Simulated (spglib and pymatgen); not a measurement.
Na₂AlZnF₇ in Imma

Space group Imma (No. 74); a = 7.204 Å, b = 10.279 Å, c = 7.479 Å, α = β = γ = 90.00°

```csv
atom,site,symmetry,x,y,z
Na,4a,2/m..,0.0000,0.0000,0.0000
Na,4c,.2/m.,0.2500,0.2500,0.2500
Al,4b,2/m..,0.0000,0.0000,0.5000
Zn,4d,.2/m.,0.2500,0.2500,0.7500
F,16j,1,0.1848,0.1115,0.5639
F,8h,m..,0.0000,0.0829,0.2787
F,4e,mm2,0.0000,0.7500,0.1261
```

Q: Expand the sites to the full conventional cell.

A: 44 atoms, in fractional coordinates:

```csv
atom,x,y,z
Na,0.0000,0.0000,0.0000
Na,0.0000,0.5000,0.0000
Na,0.5000,0.0000,0.5000
Na,0.5000,0.5000,0.5000
Na,0.2500,0.2500,0.2500
Na,0.2500,0.7500,0.7500
Na,0.7500,0.2500,0.2500
Na,0.7500,0.7500,0.7500
Al,0.0000,0.0000,0.5000
Al,0.0000,0.5000,0.5000
Al,0.5000,0.0000,0.0000
Al,0.5000,0.5000,0.0000
Zn,0.2500,0.2500,0.7500
Zn,0.2500,0.7500,0.2500
Zn,0.7500,0.2500,0.7500
Zn,0.7500,0.7500,0.2500
F,0.1848,0.1115,0.5639
F,0.1848,0.3885,0.5639
F,0.1848,0.6115,0.4361
F,0.1848,0.8885,0.4361
F,0.3152,0.1115,0.9361
F,0.3152,0.3885,0.9361
F,0.3152,0.6115,0.0639
F,0.3152,0.8885,0.0639
F,0.6848,0.1115,0.9361
F,0.6848,0.3885,0.9361
F,0.6848,0.6115,0.0639
F,0.6848,0.8885,0.0639
F,0.8152,0.1115,0.5639
F,0.8152,0.3885,0.5639
F,0.8152,0.6115,0.4361
F,0.8152,0.8885,0.4361
F,0.0000,0.0829,0.2787
F,0.0000,0.4171,0.2787
F,0.0000,0.5829,0.7213
F,0.0000,0.9171,0.7213
F,0.5000,0.0829,0.2213
F,0.5000,0.4171,0.2213
F,0.5000,0.5829,0.7787
F,0.5000,0.9171,0.7787
F,0.0000,0.2500,0.8739
F,0.0000,0.7500,0.1261
F,0.5000,0.2500,0.6261
F,0.5000,0.7500,0.3739
```

Structure: Materials Project mp-559982, relaxed with DFT. By spglib and pymatgen, symprec 0.01 Å.
